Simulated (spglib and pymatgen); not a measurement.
# Zn in Fm-3m

Space group Fm-3m (No. 225); a = b = c = 3.9296 Å, α = β = γ = 90.00°

```json
[
 {"atom": "Zn", "site": "4a", "symmetry": "m-3m", "x": "0.0000", "y": "0.0000", "z": "0.0000"}
]
```

Task: What layers does a cut along (001) meet, and what is the surface unit cell?

Result: Surface mesh 2.779 Å × 2.779 Å, angle 90.0°, area 7.72 Å². The stacking repeats (up to a lateral shift) every 1.965 Å. Layers (atoms within 0.1 Å grouped), per mesh:

```
layer  height (Å)  atoms  gap to next (Å)
-----  ----------  -----  ---------------
1            0.00     Zn             1.96
```

The structure is the DFT-relaxed one (GGA, GGA+U or r2SCAN) of Materials Project entry mp-2646972. By spglib and pymatgen, symprec 0.01 Å.
